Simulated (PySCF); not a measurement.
Gas-phase reaction: SiCl4 ⇌ Si + 4 Cl

Energies from PySCF, thermal terms from the rigid-rotor harmonic-oscillator model, ideal gas at 1 bar. The comparison is the NASA 1993 polynomial table, which mixes measured and estimated data. † marks an energy on the PBE0/def2-TZVP geometry and frequencies; other levels use their own. MP2 and CCSD(T) freeze the core. Open shells (unrestricted): Si (multiplicity 3), Cl (multiplicity 2); the rest are closed-shell singlets. Spin-orbit splitting is ignored; it lowers the true energy and changes the entropy of Si, Cl. MP2 isn't extrapolated to the basis-set limit. CCSD(T) isn't extrapolated to the basis-set limit. The table's entry may be an old estimate for SiCl4 (not checked at source).

```csv
level,"ΔH°(298 K), kJ"
table,1598.0
CCSD(T)/def2-TZVPP†,?
HF/def2-TZVP†,?
MP2/def2-TZVPP†,1637.4
PBE/def2-SVP,?
LDA/def2-TZVP†,1851.8
ωB97M-V/def2-TZVP†,?
ωB97X-V/def2-TZVP†,1620.1
```

Problem. Fill in the missing entries.

Solution. 
- CCSD(T)/def2-TZVPP†, ΔH°(298 K), kJ: 1538.4
- HF/def2-TZVP†, ΔH°(298 K), kJ: 1178.7
- PBE/def2-SVP, ΔH°(298 K), kJ: 1595.0
- ωB97M-V/def2-TZVP†, ΔH°(298 K), kJ: 1628.3
